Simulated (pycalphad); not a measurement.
## Freezing of Cu-Cr alloys with rising Cr

Source of the numbers: pycalphad with the COST 507 light-alloy database (1999); pressure 1 atm. These are 1990s assessments: newer ones move some temperatures and phases. Amounts are mole fractions of atoms.

Scheil-Gulliver runs (no diffusion in the solid, steps of 4 K) beside full equilibrium.

```json
[
 {"alloy": "Cu-4.58Cr (at.%)", "liquidus (K)": "1531", "Scheil, half solid (K)": "at the invariant end", "Scheil, 80 % solid (K)": "at the invariant end", "Scheil, invariant end (K)": "1348", "liquid left at that end": "0.97", "equilibrium solidus (K)": "1348"},
 {"alloy": "Cu-6.87Cr (at.%)", "liquidus (K)": "1609", "Scheil, half solid (K)": "at the invariant end", "Scheil, 80 % solid (K)": "at the invariant end", "Scheil, invariant end (K)": "1348", "liquid left at that end": "0.95", "equilibrium solidus (K)": "1348"},
 {"alloy": "Cu-13.74Cr (at.%)", "liquidus (K)": "1717", "Scheil, half solid (K)": "at the invariant end", "Scheil, 80 % solid (K)": "at the invariant end", "Scheil, invariant end (K)": "1348", "liquid left at that end": "0.88", "equilibrium solidus (K)": "1348"}
]
```
